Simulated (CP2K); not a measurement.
Two runs for the N K edge of imidazolium. Run A: CP2K XAS_TDP, all-electron GAPW, PBEh(45%), aug-cc-pVDZ, TDA, no relativity. Run B differs in one setting.

First lines with a strength over 0.0015. A:

```csv
atom,energy (eV),states,"strength, one atom"
N3 (bonded to 2 C and H),397.90,1,0.0384
,400.99,1,0.0180
,401.15,1,0.0016
,403.17,1,0.0088
,403.46,1,0.0176
N5 (bonded to 2 C and H),397.90,1,0.0384
,400.99,1,0.0181
,401.15,1,0.0016
,403.17,1,0.0085
,403.47,1,0.0171
```

B:

| atom | energy (eV) | states | strength, one atom |
| --- | --- | --- | --- |
| N3 (bonded to 2 C and H) | 403.05 | 1 | 0.0380 |
|  | 406.14 | 1 | 0.0178 |
|  | 406.31 | 1 | 0.0016 |
|  | 408.32 | 1 | 0.0086 |
|  | 408.61 | 1 | 0.0174 |
| N5 (bonded to 2 C and H) | 403.05 | 1 | 0.0379 |
|  | 406.14 | 1 | 0.0178 |
|  | 406.30 | 1 | 0.0016 |
|  | 408.32 | 1 | 0.0084 |
|  | 408.62 | 1 | 0.0168 |

Question: Which was it: scalar relativity switched on, the basis, the functional, GW2X switched on?

GW2X switched on. GW2X shifts an atom's lines together and keeps their spacings. Against PBEh(45%) in aug-cc-pVDZ, the leading lines move by +5.15 eV (N3, to 403.05) and +5.15 eV (N5, to 403.05).

Wall times in the study that this comes from, which may hold more runs than are used here (CP2K, core-level spectrum, PBEh(45%), all-electron, C3H5N2, 10 atoms, charge +1, basis aug-cc-pVDZ): 2 runs, 24 to 59 s each, on 2 threads of Arm Neoverse V1, shared host.

[Banner, clock and machine lines of the logs are left out without a mark of their own.]

[Logs are printed without paths, hosts, clocks, repeated set-up lines and the standing remarks that a program may print on its own settings, such as how far it seeks lower states.]

[Hosts, paths, dates, database ids (printed as entryN), source tags and the programs' standing remarks are cut or masked in the printed files.]
